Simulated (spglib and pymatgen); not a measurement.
```yaml
crystal:
  lattice:
    - [0.00000, 3.66368, 3.66368]
    - [3.66368, 0.00000, 3.66368]
    - [3.66368, 3.66368, 0.00000]
  atoms:
    - { symbol: Gd, position: [0.00000, 0.00000, 0.00000] }
    - { symbol: Mg, position: [0.75000, 0.75000, 0.75000] }
    - { symbol: Mg, position: [0.25000, 0.25000, 0.25000] }
    - { symbol: Mg, position: [0.50000, 0.50000, 0.50000] }
```

Convert this structure to an XYZ file.


```xyz
4
Lattice="0.0000 3.6637 3.6637 3.6637 0.0000 3.6637 3.6637 3.6637 0.0000" Properties=species:S:1:pos:R:3 pbc="T T T"
Gd     0.0000     0.0000     0.0000
Mg     5.4955     5.4955     5.4955
Mg     1.8318     1.8318     1.8318
Mg     3.6637     3.6637     3.6637
```

Coordinates from mp-20534 of the Materials Project (computed, not measured). Worked out with spglib and pymatgen to 0.01 Å.
